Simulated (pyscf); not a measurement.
This saddle point was located with ωB97X-D3(BJ)/def2-SVP in PySCF.

```xyz
13

Cl     1.4994     2.7284    -2.4506
Ge     1.0880     1.7183    -0.5811
Cl    -0.0099     3.2258     0.5333
Cl    -0.8098     0.3673    -1.3120
Si    -0.7563    -1.6179     0.1581
Si    -1.5768    -0.3107     1.8985
H     -1.7154    -2.0904    -0.8731
H     -0.1131    -2.8847     0.6169
H     -0.5042     0.6556     2.2602
H     -1.8872    -1.1803     3.0700
H     -2.7967     0.4020     1.4385
F      1.1607    -1.1284     0.0821
H      1.4523    -0.1453    -0.0286
```
Charge 0, spin multiplicity 1.

Surface: singlet, charge 0. Lowest wavenumbers (cm⁻¹): 254i, 28, 39, 84, 111.

### Question
Name the species on either side of this saddle.

### Answer
Cl–GeH(Cl)–Cl + F–SiH₂–SiH₃ ⇌ Cl–Ge:–Cl [singlet] + H₃Si–SiH₂–Cl + hydrogen fluoride (HF), a multi-bond step read from left to right: Cl–Ge, Ge–H, F–Si broken and Cl–Si, F–H formed. At ωB97M-D3(BJ)/def2-TZVP it lies +2.18 eV from the left side and +0.77 eV from the right (each side as separated species at their lowest minima found). On the reactant side the descent ends in a complex (not fully relaxed), 0.21 eV under the separated species and 2.42 eV under the saddle at ωB97X-D3(BJ)/def2-TZVP. On the product side the descent ends in a bound adduct (not fully relaxed), 0.59 eV under the separated species and 1.19 eV under the saddle at ωB97X-D3(BJ)/def2-TZVP. One saddle was located; it need not be the lowest between these sides. Elements up to Kr have no core potential and no relativistic terms here.
